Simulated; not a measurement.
# What SrSe4S (built on the sites of a database entry of SrSO4) distorts into, part 3 of 3

Aim: this structure of SrSe4S (built on the sites of a database entry of SrSO4) is to be tested for unstable modes, and one is followed downhill.

DFT PBE, scalar-relativistic, plane waves, norm-conserving pseudopotentials.

So far. Step 5 (Energy along the mode, all amplitudes (two of the runs …): The lowest of the steps tried is the last one, at 0.6 Å, 140 meV/atom below the parent; the bottom of the well need not coincide with a step. Step 7 (The new phase in its own primitive cell): The largest force component left is 0.78 meV/Å and the pressure is 0.000 GPa, within the tolerances set. The cell now holds 31.59 Å³/atom. The relaxed cell has a = 6.091, c = 17.698 Å (conventional setting).

The structure was built from a prototype and need not be the compound's stable phase.

### 8. Modes of the new phase, k-mesh 6×6×6, occupations fixed

A relaxed structure may still be a saddle point, so its zone-centre modes are computed. The response to a homogeneous field gives the Born charges and the dielectric tensor.

input.yaml

```yaml
crystal:
  lattice:
    - [3.0456380365, 1.7583999402, 5.8994127528]
    - [-3.0456380365, 1.7583999402, 5.8994127528]
    - [0.0, -3.5167998804, 5.8994127527]
  atoms:
    - { symbol: Sr, position: [0.536202682, 0.536202682, 0.536202682] }
    - { symbol: S, position: [0.0012351907, 0.0012351907, 0.0012351907] }
    - { symbol: Se, position: [0.9548516438, 0.6690834853, 0.4624301685] }
    - { symbol: Se, position: [0.8761968297, 0.8761968297, 0.8761968297] }
    - { symbol: Se, position: [0.6690834853, 0.4624301685, 0.9548516438] }
    - { symbol: Se, position: [0.4624301685, 0.9548516438, 0.6690834853] }
kpoints:
  mp_grid: { grid: [6, 6, 6] }
hamiltonian:
  xc: pbe
  pseudopotentials: { kind: nc }
scf:
  occupations: { method: fixed }
output:
  eigenvalues: true
phonons:
  method: dfpt
  dielectric: true
  rigid_motions: translations
```

Launch:

```console
> dft run input.yaml --threads 8 --pin off --max-ram 14336MiB --backend cpu --events-out ev --progress --plain --runs-dir out
```

Numbers of over 12 decimals in the logs are rounded to 6 here.

Output:

```text
[...]
Crystal: 6 atoms, lattice volume = 189.564 Å³
Basis set: ecut = 1170.089609 eV, 17175 PW (Γ), exchange–correlation on 160×160×160 points (8 copies of the dense FFT grid, shifted against one another)
Bands: 48, of which v1, the nominal top of the filled ones, is band 40 counted from 1 (39 counted from 0)
Symmetry: 3 space group operations
k-points: 112 of 216 (irreducible under 1 space group operation, time reversal used)
[...]
SCF iter   1: F=—  HF=-14432.413189 eV  |F-HF|=—  |Δ(HF+E_count)|=         —  Δρ=4.15e-2  dr2=9.18e0  ethr=3.10e-3  ⟨swp⟩=7.5  Hψ=20596  notcnv=0  defer=579
[...]
SCF iter  13: F=-14429.615709 eV  HF=-14429.615709 eV  |F-HF|=5.46e-11  |Δ(HF+E_count)|=  9.40e-10  Δρ=1.08e-7  dr2=2.32e-11  ethr=1.00e-12  ⟨swp⟩=22.2  Hψ=45091  notcnv=0
SCF 1 converged in 13 iterations: F = -14429.615709 eV  dr2 = 2.32e-11
NSCF: frozen V_eff on 6 k-points
DFPT response loops at Γ: preconditioner auto → none (the input reference at scf.mixing.eps_inf says where Resta's filter doesn't serve); β = 0.50; Broyden in place of MSR1
[...]
WARN: field response: the 6×6×6 k-mesh looks too coarse for the field response at k = (0.0000, 0.0000, 0.0000), direct gap 0.846 eV: take ε∞, Z* and everything formed from them as unconverged in the mesh. The response there varies over an interband length of 4.04 Å as this mesh's differences read it, which a coarse mesh reads short; the mesh's real-space period, 36.5 Å, is under 14 times that, 56.5 Å: for the points inside a basis there was no room: the run's memory limit does not hold the making of the basis; else type a denser kpoints.mp_grid, and compare
SCF converged after 13 iterations
Free energy (F): -14429.615709 eV
[...]
Internal energy: -14429.615709 eV  (E = F + TS)
E sigma→0 (E₀):  -14429.615709 eV
Fermi energy:    6.196594 eV
[...]
--- Band table (eV; the first three rows and the last of 112) ---
  k-point 0: bands = [... 36 lower, 5.2461, 5.2461, 6.1667, 6.1667, 7.0123, 8.0856, 8.2896, 8.2896, ... 4 higher]
  k-point 1: bands = [... 36 lower, 4.8489, 5.1880, 5.4921, 5.9032, 7.5011, 8.0732, 8.3058, 8.5682, ... 4 higher]
  k-point 2: bands = [... 36 lower, 4.1302, 4.8262, 5.2065, 5.6204, 7.2647, 8.0552, 8.3411, 9.0043, ... 4 higher]
  k-point 111: bands = [... 36 lower, 4.7371, 4.7371, 6.0393, 6.0393, 7.1022, 8.3496, 8.3496, 8.3815, ... 4 higher]
[...]
k mesh reduced under 1 symmetry operation, with k and −k counted as one. Each operation leaves every solved perturbation unchanged. A smaller set is not considered because the run solves the response to a homogeneous field
  ASR residual: 8.276e-4 → 0.000e0 eV/Å²; symmetrization residual: 3.137e-4 eV/Å²
  ASR residual per site (eV/Å²): 2.15e-4 3.11e-4 6.09e-4 6.34e-4 8.24e-4 8.28e-4
[...]
ε∞ (high-frequency dielectric tensor):
       12.266491    -0.000000    -0.000000
        0.000000    12.266491     0.000000
        0.000000     0.000000     5.133413
  ε⁰ (static dielectric tensor: ions relaxed, cell fixed):
      203.040203    -0.000000     0.000000
        0.000000   203.040203     0.000000
        0.000000     0.000000     9.577297
  ε⁰ − ε∞ (ionic part):
      190.773712     0.000000     0.000000
        0.000000   190.773712     0.000000
        0.000000     0.000000     4.443884
  softest optical mode at Γ: 31.67 cm⁻¹; the repairs (sum rule, projections) moved no ω² at Γ by more than (7.25 cm⁻¹)²
  Born effective charges Z* (e; rows j = field, columns β = displacement):
    site 0:
         2.11700   -0.06897   -0.00000
         0.06897    2.11700   -0.00000
         0.00000   -0.00000    3.16712
    site 1:
        -3.16467    0.38855    0.00000
        -0.38855   -3.16467   -0.00000
        -0.00000   -0.00000    0.22852
    site 2:
        -3.61256   -2.41155   -0.05203
        -2.43470    5.19187   -0.77337
        -0.51098   -0.83859   -1.11435
    site 3:
        -1.32130   -0.35431   -0.00000
         0.35431   -1.32130   -0.00000
         0.00000   -0.00000   -0.05260
    site 4:
         5.08925   -2.58929   -0.64374
        -2.61245   -3.50994    0.43174
        -0.47075    0.86182   -1.11435
    site 5:
         0.89228    5.03557    0.69577
         5.01242    0.68703    0.34163
         0.98173   -0.02322   -1.11435
  Z* charge neutrality: 2.711e-5 e pre-enforcement
  k-mesh period / interband length: 36.5 Å / 4.04 Å = 9.05 at k = (0.0000, 0.0000, 0.0000), direct gap 0.846 eV — UNDER 14: by this measure the k-mesh is too coarse for the response
  optical modes at Γ without the LO–TO term, one row a degenerate level:
      ω (cm⁻¹)  modes    IR ((D/Å)²/amu)
         31.67      2            26.4466
         48.60      2             2.3958
         69.60      2            31.3198
         81.57      1             0.5032
         99.53      1             2.6380
        127.23      2             0.1875
        146.50      1             0.7376
        193.56      1             0.6870
        254.05      2             3.6189
        378.52      1             0.0472
  optical modes at Γ + LO–TO along q̂ = [1.0000, 0.0000, 0.0000]:
      ω (cm⁻¹)  modes    IR ((D/Å)²/amu)
         31.67      1            13.2233
         46.05      1             0.0358
         48.60      1             1.1979
[...]
optical modes at Γ + LO–TO along q̂ = [0.0000, 1.0000, 0.0000]:
      ω (cm⁻¹)  modes    IR ((D/Å)²/amu)
[...]
259.72      1             5.3939
        378.52      1             0.0472
  optical modes at Γ + LO–TO along q̂ = [0.0000, 0.0000, 1.0000]:
      ω (cm⁻¹)  modes    IR ((D/Å)²/amu)
         31.67      2            26.4466
         48.60      2             2.3958
         69.60      2            31.3198
         83.69      1             0.0470
        121.75      1             1.5450
        127.23      2             0.1875
        154.90      1             1.5554
        199.16      1             1.4100
        254.05      2             3.6189
        378.67      1             0.0556
```

The job ended after 10 min (8 threads of AMD EPYC 9R45 (Zen 5), shared host; peak memory 13 GiB).

Numbers from this step:

| Item | Value |
| --- | --- |
| sum-rule residual before enforcement | 8.28e-4 eV/Å² |
| miss of the charge sum rule | 2.71e-5 e |
| point group | 3 |
| highest optical mode at the zone centre (no LO-TO term) | 378.5 cm⁻¹ |
| lowest optical zone-centre mode | 31.67 cm⁻¹ |
| mean high-frequency dielectric constant | 9.889 |
| largest Born charge (third of the trace) | 2.467 e |
| mean static dielectric constant | 138.6 |
| top of the zone-centre spectrum with the field | 378.7 cm⁻¹ |

Patterns of degenerate modes are one choice out of their space. The modes at Γ (shares of kinetic energy by element, %):

```csv
mode,frequency (cm⁻¹),symmetry,Sr %,S %,Se %
1,0.0,acoustic,20,7,73
2,0.0,acoustic,20,7,73
3,0.0,acoustic,20,7,73
4,31.7,E,23,2,75
5,31.7,E,23,2,75
6,48.6,E,29,0,70
7,48.6,E,29,0,70
8,69.6,E,26,6,68
9,69.6,E,26,6,68
10,81.6,A,32,5,63
11,99.5,A,47,0,53
12,127.2,E,1,0,98
13,127.2,E,1,0,98
14,146.5,A,1,11,87
15,193.6,A,0,0,100
16,254.1,E,0,84,16
17,254.1,E,0,84,16
18,378.5,A,0,76,24
```

Displacements in mode 4 (31.7 cm⁻¹), the largest set to 1:
```
Sr1 -0.74 -0.02  0.00
S2   0.00  0.37  0.00
Se3  0.34 -0.70 -0.04
Se4 -0.46  0.13  0.00
Se5  1.00  0.14 -0.02
Se6 -0.05  0.29  0.06
```

Displacements in mode 18 (378.5 cm⁻¹), the largest set to 1:
```
Sr1  0.00  0.00  0.00
S2   0.00  0.00  1.00
Se3  0.00  0.00 -0.02
Se4  0.00  0.00 -0.36
Se5  0.01  0.00 -0.02
Se6  0.00  0.00 -0.02
```

High-frequency dielectric tensor, which the program warns is not settled by the k meshes in reach. Tensor:

```csv
,x,y,z
x,12.27,0,0
y,0,12.27,0
z,0,0,5.133
```

Static dielectric tensor, which the program warns is not settled by the k meshes in reach. Tensor:

```csv
,x,y,z
x,203,0,0
y,0,203,0
z,0,0,9.577
```

Optical modes at the zone centre, without and with the macroscopic field of the longitudinal modes; each column is sorted by frequency, so a row need not hold one and the same mode. Modes with and without the field, by row:

```csv
rank among optical modes,no field (cm⁻¹),"q along (1, 0, 0) (cm⁻¹)","q along (0, 0, 1) (cm⁻¹)"
1,31.7,31.7,31.7
2,31.7,46,31.7
3,48.6,48.6,48.6
4,48.6,53.9,48.6
5,69.6,69.6,69.6
6,69.6,81.6,69.6
7,81.6,99.5,83.7
8,99.5,126.9,121.8
9,127.2,127.2,127.2
10,127.2,146.5,127.2
11,146.5,172.3,154.9
12,193.6,193.6,199.2
13,254.1,254.1,254.1
14,254.1,259.7,254.1
15,378.5,378.5,378.7
```

Born charge (rows field, columns displacement) (e), principal values of the symmetric part by kind of site:

```csv
atom,atoms with these values,low,middle,high,mean
Sr1,1,2.12,2.12,3.17,2.47
S2,1,-3.16,-3.16,0.23,-2.03
Se3,3,-4.31,-1.12,5.89,0.16
Se4,1,-1.32,-1.32,-0.05,-0.90
```

In full for Se3:

```
-3.61 -2.41 -0.05
-2.43  5.19 -0.77
-0.51 -0.84 -1.11
```

Transverse modes. Lines of the infrared spectrum (strongest = 100):

```csv
position (cm⁻¹),label,relative intensity
32,E,84
49,E,7.6
70,E,100
82,A,1.6
100,A,8.4
127,E,0.6
146,A,2.4
194,A,2.2
254,E,12
378,A,0.2
```

Before it was imposed, the acoustic sum rule was missed by 8.3e-4 eV/Å² and the charge sum rule by 2.7e-5 e. Small misses are needed for a sound result but don't prove that mesh and cutoff are converged. The lowest optical mode is real, 31.7 cm⁻¹.

### 9. Results

```
unstable mode of the parent                                                      : q = (0, 0, 0), 129i cm⁻¹
depth at the lowest point sampled                                                : 140 meV/atom
largest atomic shift at that point                                               : 0.6 Å
space group reached (within 0.01 Å)                                              : R3
energy gained over the parent (first relaxation, on the mesh of the frozen mode) : 344 meV/atom
volume per atom, phase reached                                                   : 31.6 Å³
gap on the k-mesh, phase reached                                                 : 0.605 eV
lowest optical zone-centre mode, phase reached                                   : 31.7 cm⁻¹
highest optical mode at the zone centre (no LO-TO term), phase reached           : 379 cm⁻¹
```

What this shows: Along this mode the structure falls into R3, 344 meV/atom below the parent. At the parent's cell the well is 139.9 meV/atom deep on the steps tried, with its lowest point at a shift of 0.6 Å. That is the last step tried, so the steps alone don't bracket the bottom of the well. Relaxing atoms and cell changes the gain by +204.00 meV/atom against the lowest step (energies at zero smearing). The new phase has no imaginary mode at the zone centre of its cell; other wavevectors were not checked. Of the 3 patterns followed to their end from this parent, this one ends 97.0 meV/atom above the lowest, I-4. Each path keeps the symmetry of its pattern, so a lower phase may lie along a pattern not tried. With no gap, or one that is small against the smearing, the frequencies hang on the k mesh and the smearing, most of all near Kohn anomalies. In at least one run the field response is not settled by the k meshes in reach, so its dielectric tensor, Born charges and longitudinal modes are rough. A semilocal functional can close a gap that the real compound would have, so the metallic treatment may be an artefact of the level. The starting cell was built on a prototype and not taken from a measurement, so the phase need not exist.

[Logs are printed without paths, hosts, clocks, repeated set-up lines and the standing remarks that a program may print on its own settings, such as how far it seeks lower states.]

[Hosts, paths, dates, database ids (printed as entryN), source tags and the programs' standing remarks are cut or masked in the printed files.]
